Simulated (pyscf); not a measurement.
Single points on ωB97X-D3(BJ)/def2-SVP structures (PySCF, gas phase).

Task: Estimate the classical barrier height and the reaction energy of HSe–GeH₂–SeH + hydrogen (H₂) -> H₃Ge–SeH + H₂Se at ωB97M-D3(BJ)/def2-TZVP. The step runs on the singlet surface, breaks Ge–Se, H–H and forms Ge–H, H–Se; take the separated reactants as zero.

Result: ΔE‡ = 57.9 kcal/mol, ΔE = +8.8 kcal/mol. Zero-point energy shifts the barrier by +1.7 kcal/mol. It is a four-centre exchange, with an imaginary mode of 1401i cm⁻¹. This is the saddle that the search found; another between the same sides may lie lower. Elements up to Kr have no core potential and no relativistic terms here.
